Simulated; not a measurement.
Related cells compared by their volume per atom.

Cell A: Fe (bcc, Im-3m), 1 atom in the cell; spin state with PBE: net moment 2.2 μB a cell, k-point mesh 30×30×30 on the run's own vectors.
```xyz
1
Lattice="-1.4160 1.4160 1.4160 1.4160 -1.4160 1.4160 1.4160 1.4160 -1.4160" Properties=species:S:1:pos:R:3 pbc="T T T"
Fe     0.0000     0.0000     0.0000
```

Cell B: Fe (hcp, P6₃/mmc), 2 atoms in the cell; this is a structure built by hand that this text hasn't matched to a measured one; spin state with PBE: no moments, k-point mesh 30×30×16 on the run's own vectors.
```yaml
crystal:
  lattice:
    - [2.46122, 0.00000, 0.00000]
    - [-1.23061, 2.13148, 0.00000]
    - [0.00000, 0.00000, 3.89340]
  atoms:
    - { symbol: Fe, position: [0.33333, 0.66667, 0.75000] }
    - { symbol: Fe, position: [0.66667, 0.33333, 0.25000] }
```

Computed with an electronic-structure code (plane waves, PAW), the program's default PAW set. Each column's cells are at rest at that level. No structure search was made; lower ones may exist. The meshes named are those of the closing points.

Values (Å³):

| system | PBE |
|---|---|
| A | 11.36 |
| B | 10.21 |

With PBE the value of A exceeds that of B by 1.15 Å³.

The program is an electronic-structure code.
